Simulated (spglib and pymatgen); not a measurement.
Space group C2/m (No. 12); a = 13.044 Å, b = 7.616 Å, c = 7.505 Å, α = 90.00°, β = 124.53°, γ = 90.00°

```tsv
atom	site	symmetry	x	y	z
Ca	2a	2/m	0.0000	0.0000	0.0000
Ca	2d	2/m	0.0000	0.5000	0.5000
Ca	2b	2/m	0.0000	0.5000	0.0000
Pr	4f	-1	0.2500	0.2500	0.5000
Sb	2c	2/m	0.5000	0.5000	0.5000
Sb	4e	-1	0.2500	0.2500	0.0000
O	4i	m	0.3133	0.0000	0.0884
O	4i	m	0.3770	0.0000	0.6214
O	8j	1	0.1138	0.2023	0.6829
O	8j	1	0.1380	0.2320	0.0960
O	4i	m	0.0958	0.0000	0.3698
```

Q: Generate every atomic position in the conventional cell.

A: 44 atoms, in fractional coordinates:

| atom | x | y | z |
|---|---|---|---|
| Ca | 0.0000 | 0.0000 | 0.0000 |
| Ca | 0.5000 | 0.5000 | 0.0000 |
| Ca | 0.0000 | 0.5000 | 0.5000 |
| Ca | 0.5000 | 0.0000 | 0.5000 |
| Ca | 0.0000 | 0.5000 | 0.0000 |
| Ca | 0.5000 | 0.0000 | 0.0000 |
| Pr | 0.2500 | 0.2500 | 0.5000 |
| Pr | 0.2500 | 0.7500 | 0.5000 |
| Pr | 0.7500 | 0.2500 | 0.5000 |
| Pr | 0.7500 | 0.7500 | 0.5000 |
| Sb | 0.0000 | 0.0000 | 0.5000 |
| Sb | 0.5000 | 0.5000 | 0.5000 |
| Sb | 0.2500 | 0.2500 | 0.0000 |
| Sb | 0.2500 | 0.7500 | 0.0000 |
| Sb | 0.7500 | 0.2500 | 0.0000 |
| Sb | 0.7500 | 0.7500 | 0.0000 |
| O | 0.1867 | 0.5000 | 0.9116 |
| O | 0.3133 | 0.0000 | 0.0884 |
| O | 0.6867 | 0.0000 | 0.9116 |
| O | 0.8133 | 0.5000 | 0.0884 |
| O | 0.1230 | 0.5000 | 0.3786 |
| O | 0.3770 | 0.0000 | 0.6214 |
| O | 0.6230 | 0.0000 | 0.3786 |
| O | 0.8770 | 0.5000 | 0.6214 |
| O | 0.1138 | 0.2023 | 0.6829 |
| O | 0.1138 | 0.7977 | 0.6829 |
| O | 0.3862 | 0.2977 | 0.3171 |
| O | 0.3862 | 0.7023 | 0.3171 |
| O | 0.6138 | 0.2977 | 0.6829 |
| O | 0.6138 | 0.7023 | 0.6829 |
| O | 0.8862 | 0.2023 | 0.3171 |
| O | 0.8862 | 0.7977 | 0.3171 |
| O | 0.1380 | 0.2320 | 0.0960 |
| O | 0.1380 | 0.7680 | 0.0960 |
| O | 0.3620 | 0.2680 | 0.9040 |
| O | 0.3620 | 0.7320 | 0.9040 |
| O | 0.6380 | 0.2680 | 0.0960 |
| O | 0.6380 | 0.7320 | 0.0960 |
| O | 0.8620 | 0.2320 | 0.9040 |
| O | 0.8620 | 0.7680 | 0.9040 |
| O | 0.0958 | 0.0000 | 0.3698 |
| O | 0.4042 | 0.5000 | 0.6302 |
| O | 0.5958 | 0.5000 | 0.3698 |
| O | 0.9042 | 0.0000 | 0.6302 |

Coordinates from mp-1214039 of the Materials Project (computed, not measured). Analysis: spglib and pymatgen, 0.01 Å.
